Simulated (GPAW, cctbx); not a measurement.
# What do these deviations say about the bonding?

KPbBr3, Amm2 (no. 38), a = 5.9194 Å, b = 11.5354 Å, c = 11.5519 Å, α = 90.00°, β = 90.00°, γ = 90.00°.

| atom | mult. | x | y | z |
| --- | --- | --- | --- | --- |
| Pb1 | 4 | 0 | 0.2497 | 0.2439 |
| Br1 | 4 | 0 | 0.8329 | 0.9937 |
| Br2 | 2 | 0 | 1/2 | 0.1626 |
| Br3 | 2 | 0 | 1/2 | 0.8275 |
| Br4 | 4 | 1/2 | 0.7499 | 0.2439 |
| K1 | 2 | 1/2 | 1/2 | 0.4912 |
| K2 | 2 | 1/2 | 1/2 | 0.9943 |

The start was made by putting kin elements into a known structure type; the compound need not exist, or be stable, in this form.

Absolute values of the static structure factors of the conventional cell from DFT (PBE, GPAW) against free spherical atoms, in electrons:

```csv
hkl,d (Å),free atoms,crystal
011,8.163,0.73,0.74
100,5.919,378.07,378.53
002,5.776,312.67,312.46
020,5.768,311.98,311.77
111,4.792,0.94,0.94
102,4.134,180.44,178.81
120,4.131,179.84,178.22
022,4.081,365.67,365.25
013,3.652,184.02,185.14
031,3.648,183.78,184.90
```

**Question.** Which way does charge move, and which reflections show it best?

Project each element's phase sum on the total phase. |F| rises if density moves to atoms that scatter in phase and falls if it moves to atoms that scatter against it; the rule is for low angles, since changes of shape take over beyond. Where all elements are in phase the terms compete, and the compactness of the donor's and the acceptor's density matters too.

| hkl | Pb in phase | Br in phase | K in phase | change (e) | (%) |
| --- | --- | --- | --- | --- | --- |
| 011 | 0.0 | 0.0 | 0.0 | +0.01 | +1.0 |
| 100 | +4.0 | +4.0 | -4.0 | +0.46 | +0.1 |
| 002 | +4.0 | +2.0 | -4.0 | -0.21 | -0.1 |
| 020 | +4.0 | +2.0 | -4.0 | -0.21 | -0.1 |
| 111 | 0.0 | 0.0 | 0.0 | 0.00 | -0.3 |
| 102 | +4.0 | -6.0 | +4.0 | -1.63 | -0.9 |
| 120 | +4.0 | -6.0 | +4.0 | -1.63 | -0.9 |
| 022 | +4.0 | -0.1 | +4.0 | -0.41 | -0.1 |

Low-angle reflections that set elements apart and change by more than 0.05 e: 100, 002, 020, 102, 120 and 022 (011 and 111 hardly move and tell little). The signs fit a gain of density on Br and a loss on Pb and K. The best witness is 120, -0.9 %, where Br enters with -6.0. The real-space density agrees: Voronoi charges Pb +0.40, Br -0.22, K +0.28 e. The shortest bond, Pb–Br, has Δρ = +0.02 e/Å³ at its midpoint.

Wall times of the underlying runs (KPbBr3), on shared hosts:

| program | run | level | atoms | k-mesh | cutoff | hardware | wall time |
| --- | --- | --- | --- | --- | --- | --- | --- |
| GPAW | relaxation | PBE | 10 | 3×2×2 | 570 eV | 4 MPI ranks of Arm Neoverse V1 | 5.9 min |
| GPAW | SCF and density | PBE | 10 | 3×3×3 | 450 eV | 4 MPI ranks of Arm Neoverse V1 | 26 s |
| cctbx | structure factors | – | – | – | – | 1 thread of Arm Neoverse V1 | 0.4 s |

Each time is that of one step. Some steps read the files of earlier runs, which need not all be listed here.

[Outputs are excerpts: Python notices, other lines and further rows are left out; steps that failed or that the build refused (PBEsol, TPSS) are not shown.]

[Logs are printed without paths, hosts, clocks, repeated set-up lines and the standing remarks that a program may print on its own settings, such as how far it seeks lower states.]
